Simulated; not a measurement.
Surface: beta-cristobalite SiO2(100) with geminal silanols, 2x2 cell, lowest Si atoms H-capped and held; cell 10.3 x 10.3 Å; in-plane lattice constant set by hand; about 5 Å thick over its heavy atoms, 20 atoms held. Method: PBE-D3(BJ) (plane waves to 420 eV, PAW). k mesh 1 x 1 x 1. The slab states were run without spin polarisation. A thicker slab, a larger cell or a denser mesh can move such energies by a tenth of an eV or more. All energies are electronic energies at 0 K, without vibrations.

Input file (the surface left by an earlier step (B2H6 exchanges a ligand with a surface O-H group and H2 forms), after H2 has left):

Input for a build of the program from before 0.2:
```yaml
crystal:
  lattice:
    - [10.32375901, 0.0, 0.0]
    - [0.0, 10.32375901, 0.0]
    - [0.0, 0.0, 23.5]
  symmetry: { detect: false }
  atoms:
    - { symbol: Si, position: [0.012755396, 0.034185593, 0.244704862] }
    - { symbol: Si, position: [0.016459916, 0.531247648, 0.245517378] }
    - { symbol: Si, position: [0.512043907, 0.037164466, 0.245093924] }
    - { symbol: Si, position: [0.517480401, 0.536117088, 0.242308478] }
    - { symbol: Si, position: [0.007149428, 0.282309137, 0.168261468] }
    - { symbol: Si, position: [0.00804779, 0.780135156, 0.168437961] }
    - { symbol: Si, position: [0.506321733, 0.285317079, 0.16751083] }
    - { symbol: Si, position: [0.506541441, 0.787646501, 0.167255145] }
    - { symbol: Si, position: [0.250000024, 0.250000024, 0.092638298] }
    - { symbol: Si, position: [0.250000024, 0.750000072, 0.092638298] }
    - { symbol: Si, position: [0.750000072, 0.250000024, 0.092638298] }
    - { symbol: Si, position: [0.750000072, 0.750000072, 0.092638298] }
    - { symbol: O, position: [-0.025602368, -0.09152717, 0.205925565] }
    - { symbol: O, position: [0.054867269, 0.157304939, 0.205322057] }
    - { symbol: O, position: [-0.030686985, 0.409910538, 0.204920459] }
    - { symbol: O, position: [0.056631073, 0.656632171, 0.205738627] }
    - { symbol: O, position: [0.550660256, 0.168561485, 0.210041325] }
    - { symbol: O, position: [0.471117562, -0.082291971, 0.2028918] }
    - { symbol: O, position: [0.469306597, 0.417221791, 0.202753578] }
    - { symbol: O, position: [0.552782139, 0.668256949, 0.208733665] }
    - { symbol: O, position: [0.126232121, 0.318292009, 0.125063404] }
    - { symbol: O, position: [-0.122127996, 0.238965284, 0.133508085] }
    - { symbol: O, position: [-0.121988512, 0.739236551, 0.133444255] }
    - { symbol: O, position: [0.12648203, 0.818193256, 0.125259149] }
    - { symbol: O, position: [0.378034783, 0.240636187, 0.133497872] }
    - { symbol: O, position: [0.626721332, 0.319142475, 0.125098298] }
    - { symbol: O, position: [0.378419333, 0.741053718, 0.13323617] }
    - { symbol: O, position: [0.626953806, 0.819464111, 0.125085106] }
    - { symbol: H, position: [0.215051513, 0.115228377, 0.07634383] }
    - { symbol: H, position: [0.280610967, 0.332590096, 0.042628936] }
    - { symbol: H, position: [0.280011379, 0.832594987, 0.042553191] }
    - { symbol: H, position: [0.215106726, 0.615103471, 0.076522128] }
    - { symbol: H, position: [0.713798142, 0.115694293, 0.076138723] }
    - { symbol: H, position: [0.781475041, 0.332868095, 0.042820851] }
    - { symbol: H, position: [0.781471167, 0.832522339, 0.042702128] }
    - { symbol: H, position: [0.713781675, 0.615585853, 0.076297447] }
    - { symbol: O, position: [0.144664652, 0.000524981, 0.282681003] }
    - { symbol: H, position: [0.124566853, -0.03081694, 0.320538882] }
    - { symbol: O, position: [-0.10161096, 0.070309107, 0.289064961] }
    - { symbol: H, position: [-0.192431, 0.046289776, 0.281421439] }
    - { symbol: O, position: [0.139739399, 0.486028812, 0.283492959] }
    - { symbol: H, position: [0.22789151, 0.51277642, 0.274627611] }
    - { symbol: O, position: [-0.09886013, 0.572217243, 0.288909333] }
    - { symbol: H, position: [-0.188722021, 0.548738879, 0.280601838] }
    - { symbol: O, position: [0.399140431, 0.061777382, 0.291509816] }
    - { symbol: H, position: [0.306830232, 0.045185806, 0.282953102] }
    - { symbol: O, position: [0.647378517, 0.000316575, 0.279121674] }
    - { symbol: H, position: [0.639861691, -0.073614031, 0.304669718] }
    - { symbol: O, position: [0.648468278, 0.493263871, 0.277755827] }
    - { symbol: H, position: [0.653247268, 0.403302096, 0.289450014] }
    - { symbol: O, position: [0.397674914, 0.567751308, 0.286830182] }
    - { symbol: B, position: [0.385927427, 0.649239904, 0.333402526] }
    - { symbol: B, position: [0.510909577, 0.756278257, 0.355115974] }
    - { symbol: H, position: [0.414337356, 0.777572263, 0.321799577] }
    - { symbol: H, position: [0.487674727, 0.63953048, 0.371414876] }
    - { symbol: H, position: [0.28711496, 0.648209821, 0.359879566] }
    - { symbol: H, position: [0.609956318, 0.756637008, 0.328257264] }
    - { symbol: H, position: [0.494415846, 0.824068509, 0.395613222] }
basis:
  ecutwfc: 420
  ecutrho_ratio: 4
  xc_grid: 2
kpoints:
  mp_grid: { grid: [1, 1, 1], shift: [0.0, 0.0, 0.0] }
hamiltonian:
  xc: pbe
  dispersion: d3bj
  pseudopotentials: { kind: paw }
scf:
  n_bands: 122
  occupations: { method: fermi_dirac, width: 0.01 }
  lower_state_search: "off"
output:
  forces: true
efield:
  axis: 3
  dipole_correction: true
  ramp_position: 0.782
  ramp_width: 0.04
relax:
  f_tol: 0.03
  max_steps: 90
  adjacent_minimum: "off"
  escape_saddle: false
  constraints:
    - { sites: [8, 9, 10, 11, 20, 21, 22, 23, 24, 25, 26, 27, 28, 29, 30, 31, 32, 33, 34, 35] }
```

Output, shortened:

```
Relaxation: its limit of steps is 90 (relax.max_steps)
WARN dft: RAYON_NUM_THREADS=8 ignored (pool sized by the plan → 8); use --threads N
Pseudopotential: Si, paw, valence charge 4
Pseudopotential: O, paw, valence charge 6
Pseudopotential: H, paw, valence charge 1
Pseudopotential: B, paw, valence charge 3
Basis set: ecut = 420 eV, 48915 PW (Γ), exchange–correlation on 144×144×320 points (8 copies of the dense FFT grid, shifted against one another)
Bands: 122, of which v1, the nominal top of the filled ones, is band 109 counted from 1 (108 counted from 0)
Symmetry: 1 space group operations
k-points: 1
Initial density: superposition of atomic densities (neutral atoms: chi_scale 0, normalization atom), corrected by the library's trained network
Initial wavefunctions: pseudopotential atomic-orbital guess
Eigensolver: davidson (1 slots, one band per worker (no LLC map))
Functional: x = pbe(κ = 0.804, μ = 0.219515), c = pbe(β = 0.066725)
SCF iter   1: F=—  HF=-21915.404636 eV  |F-HF|=—  |Δ(HF+E_count)|=         —  Δρ=1.47e-3  dr2=1.27e-1  ethr=1.77e-3  p=-0.177 e·Å  D=-1.28e-2 V/Å  ΔV_dip=0.30 eV  dr2_dipole=7.60e-5  ⟨swp⟩=15.0  Hψ=876  notcnv=0  defer=1
SCF iter   2: F=—  HF=-21915.369075 eV  |F-HF|=—  |Δ(HF+E_count)|=   3.56e-2  Δρ=8.04e-4  dr2=1.61e-2  ethr=5.84e-5  p=-0.149 e·Å  D=-1.07e-2 V/Å  ΔV_dip=0.25 eV  dr2_dipole=9.49e-5  ⟨swp⟩=4.0  Hψ=255  notcnv=0  defer=5
SCF iter   3: F=—  HF=-21915.371564 eV  |F-HF|=—  |Δ(HF+E_count)|=   2.49e-3  Δρ=3.78e-4  dr2=3.07e-3  ethr=7.38e-6  p=-0.117 e·Å  D=-8.44e-3 V/Å  ΔV_dip=0.20 eV  dr2_dipole=1.19e-7  ⟨swp⟩=4.0  Hψ=248  notcnv=0  defer=5
SCF iter   4: F=—  HF=-21915.372080 eV  |F-HF|=—  |Δ(HF+E_count)|=   5.16e-4  Δρ=1.50e-4  dr2=3.91e-4  ethr=1.41e-6  p=-0.112 e·Å  D=-8.10e-3 V/Å  ΔV_dip=0.19 eV  dr2_dipole=3.66e-7  ⟨swp⟩=3.0  Hψ=243  notcnv=0  defer=5
SCF iter   5: F=—  HF=-21915.372262 eV  |F-HF|=—  |Δ(HF+E_count)|=   1.82e-4  Δρ=4.19e-5  dr2=3.00e-5  ethr=1.80e-7  p=-0.113 e·Å  D=-8.17e-3 V/Å  ΔV_dip=0.19 eV  dr2_dipole=2.06e-8  ⟨swp⟩=3.0  Hψ=219  notcnv=0  defer=5
SCF 1 converged in 6 iterations: F = -21915.372279 eV  dr2 = 6.28e-6
relax step   1: F+E_penalty+E_count = -21915.37227947 eV  Δ(F+E_penalty+E_count) = +0.000e0 eV  max|allowed force component| = 2.816e-2 eV/Å  Δτ_max = 0.0000 Å  (6 SCF iters, accepted)
Initial density: handed on by an earlier stage of this run
Initial wavefunctions: those handed on with the density
SCF iter   1: F=—  HF=-21915.372449 eV  |F-HF|=—  |Δ(HF+E_count)|=         —  Δρ=1.86e-5  dr2=6.17e-6  ethr=2.82e-9  p=-0.113 e·Å  D=-8.15e-3 V/Å  ΔV_dip=0.19 eV  dr2_dipole=1.94e-8  ⟨swp⟩=1.0  Hψ=300  notcnv=0  defer=5
SCF iter   2: F=—  HF=-21915.372282 eV  |F-HF|=—  |Δ(HF+E_count)|=   1.66e-4  Δρ=8.13e-6  dr2=1.15e-6  ethr=2.82e-9  p=-0.113 e·Å  D=-8.17e-3 V/Å  ΔV_dip=0.19 eV  dr2_dipole=5.16e-10  ⟨swp⟩=2.0  Hψ=226  notcnv=0  defer=5
SCF iter   3: F=—  HF=-21915.372282 eV  |F-HF|=—  |Δ(HF+E_count)|=   5.36e-8  Δρ=3.47e-6  dr2=1.81e-7  ethr=5.29e-10  p=-0.113 e·Å  D=-8.17e-3 V/Å  ΔV_dip=0.19 eV  dr2_dipole=4.51e-10  ⟨swp⟩=2.0  Hψ=212  notcnv=0  defer=5
[...]
relax step   2: F+E_penalty+E_count = -21915.37228269 eV  Δ(F+E_penalty+E_count) = -3.217e-6 eV  max|allowed force component| = 2.810e-2 eV/Å  Δτ_max = 0.0000 Å  (4 SCF iters, accepted)
[...]
  atom  55  H     -0.00091895     0.00007602    -0.00097014
  atom  56  H      0.00142359    -0.00484758     0.00278304
  atom  57  H      0.00031183    -0.00213030     0.00319008
  atom  58  H     -0.00012972    -0.00211822     0.00079496
  max |Σ_I F_I| component: 5.82e-5 eV/Å
--- Relaxed structure (2 steps of the walk, 2 accepted, 0 SCFs on fresh bases) ---
  atoms:
    - { symbol: Si, position: [0.012755396, 0.034185593, 0.244704862] }
    - { symbol: Si, position: [0.016459916, 0.531247648, 0.245517378] }
[... 42 such lines left out]
    - { symbol: O, position: [0.399140431, 0.061777382, 0.291509816] }
    - { symbol: H, position: [0.306830232, 0.045185806, 0.282953102] }
    - { symbol: O, position: [0.647378517, 0.000317, 0.279121674] }
    - { symbol: H, position: [0.639861691, -0.073614, 0.304669718] }
    - { symbol: O, position: [0.648468278, 0.493263871, 0.277755827] }
    - { symbol: H, position: [0.653247268, 0.403302, 0.289450014] }
    - { symbol: O, position: [0.397675, 0.567751, 0.286830182] }
    - { symbol: B, position: [0.385927427, 0.649240, 0.333402526] }
    - { symbol: B, position: [0.510909577, 0.756278, 0.355116] }
    - { symbol: H, position: [0.414337356, 0.777572263, 0.321799577] }
    - { symbol: H, position: [0.487675, 0.639530, 0.371414876] }
    - { symbol: H, position: [0.287115, 0.648209821, 0.359880] }
    - { symbol: H, position: [0.609956318, 0.756637008, 0.328257264] }
    - { symbol: H, position: [0.494416, 0.824069, 0.395613222] }
```

The cristobalite slab is an idealised model of a hydroxylated silica surface, not a relaxed bulk phase.
